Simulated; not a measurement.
We look at the energy of the reaction as written. Reaction: cell B + Cl2 (gas) → cell A + 2 S (Fddd). Negative: the products are lower in energy.

Cell A: a slab of composition Nb2CCl2, 5 atoms, hexagonal cell of 3.35 Å (9.7 Å²), symmetry P-3m1 within 0.02 Å, 5.7 Å thick under 16 Å of vacuum, in-plane vectors held at the given values, so it may be strained; planes from bottom to top: Cl | Nb | C | Nb | Cl; a model cell; partly filled levels (a metallic host or states in the gap) with PBE; spin state with PBE: run without spin, k-point mesh 10×10×1.
```
CELL_PARAMETERS angstrom
      3.35000     0.00000     0.00000
     -1.67500     2.90119     0.00000
      0.00000     0.00000    21.84000
ATOMIC_POSITIONS crystal
  Nb 0.00000 0.00000 0.45138
  C  0.33333 0.66667 0.50000
  Nb 0.66667 0.33333 0.54862
  Cl 0.00000 0.00000 0.62997
  Cl 0.66667 0.33333 0.37003
```

Cell B: a slab of composition Nb2CS2, 5 atoms, hexagonal cell of 3.27 Å (9.3 Å²), symmetry P-3m1 within 0.02 Å, 5.6 Å thick under 16 Å of vacuum, in-plane vectors held at the given values, so it may be strained; planes from bottom to top: S | Nb | C | Nb | S; a model cell; spin state with PBE: run without spin, k-point mesh 10×10×1.
```xyz
5
Lattice="3.2700 0.0000 0.0000 -1.6350 2.8319 0.0000 0.0000 0.0000 21.6000" Properties=species:S:1:pos:R:3 pbc="T T T"
Nb     0.0000     0.0000     9.6156
C      0.0000     1.8879    10.8000
Nb     1.6350     0.9440    11.9844
S      0.0000     0.0000    13.6197
S      1.6350     0.9440     7.9803
```

Reference: S (Fddd), 32 atoms in the cell, k-point mesh 4×4×4 on the run's own vectors. Conventional cell: a = 10.3211 Å, b = 12.6924 Å, c = 24.3750 Å, α = 90.00°, β = 90.00°, γ = 90.00°.

Reference: an isolated Cl2 molecule (singlet) in a box of 11 × 11 × 14 Å.

All numbers come from an electronic-structure code, plane waves with PAW, the program's default PAW set, cutoff 420 eV, 500 eV for r2SCAN. The structures are at rest with PBE+D3(BJ), within the held lattices; other levels are single points on them. Neutral cells; Fermi-Dirac smearing of at most 0.05 eV in the solids, energies taken to zero width. The lattices are those relaxed with PBE+D3(BJ) or held as stated, so at other levels the solids can be strained, which adds to the spread. Larger cells are relaxed from a start prepared with the learned potential CHGNet, on a coarser mesh till forces fall under 0.03 eV/Å, which some starts already meet. A dispersion term (D3(BJ), or D4 for r2SCAN) was computed beside these levels and is taken off wherever the name lacks it. The PAW files were made for PBE and serve at the other functionals too. Space groups of crystals are read within 0.01 Å. Static lattices, no vibrational contributions. Cells are local rest points, mostly with their start's symmetry. The d electrons get no Hubbard U. Values are for these cell sizes. The cells' k-point meshes differ in density, so the last digit is unsettled. Cell A has symmetry P-3m1 within 0.02 Å and got no random move, so less symmetric positions, which may lie lower, weren't tried. Cell B has symmetry P-3m1 within 0.02 Å and got no random move, so less symmetric positions, which may lie lower, weren't tried.

Q: Predict the value from PBE.

A: -0.53 eV, for cell B + Cl2 (gas) → cell A + 2 S (Fddd).

Q: List the value at the remaining levels and say how far they part.

A: 
| Level | value (eV) | less PBE |
|---|---|---|
| PBE+D3(BJ) | -0.75 | -0.22 |
| r2SCAN | -0.86 | -0.33 |
| r2SCAN+D4 | -0.99 | -0.46 |

The levels shown span 0.46 eV, from r2SCAN+D4 (-0.99) to PBE (-0.53).
